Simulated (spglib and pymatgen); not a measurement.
Data:

```
CELL_PARAMETERS angstrom
      7.34203     0.00000     0.00000
      0.00000     4.56924     0.00000
      0.00000     0.00000     7.52648
ATOMIC_POSITIONS crystal
  Dy 0.48143 0.25000 0.21448
  Dy 0.51857 0.75000 0.78552
  Dy 0.01857 0.75000 0.71448
  Dy 0.98143 0.25000 0.28552
  Co 0.34342 0.75000 0.43287
  Co 0.65658 0.25000 0.56713
  Co 0.15658 0.25000 0.93287
  Co 0.84342 0.75000 0.06713
  Sn 0.78852 0.25000 0.90035
  Sn 0.21148 0.75000 0.09965
  Sn 0.71148 0.75000 0.40035
  Sn 0.28852 0.25000 0.59965
```

### Question
Determine the space group and list the independent atoms.

### Answer
Orthorhombic, point group mmm, Pearson symbol oP12; the primitive cell holds 12 atoms. Sites, in one of the equivalent choices of origin:

Space group Pnma (No. 62); a = 7.3420 Å, b = 4.5692 Å, c = 7.5265 Å, α = 90.00°, β = 90.00°, γ = 90.00°

```
atom  site  symmetry       x       y       z
----  ----  --------  ------  ------  ------
Dy      4c       .m.  0.4814  0.2500  0.2145
Co      4c       .m.  0.1566  0.2500  0.9329
Sn      4c       .m.  0.2115  0.7500  0.0997
```

Coordinates from mp-22228 of the Materials Project (computed, not measured). Worked out with spglib and pymatgen to 0.01 Å.
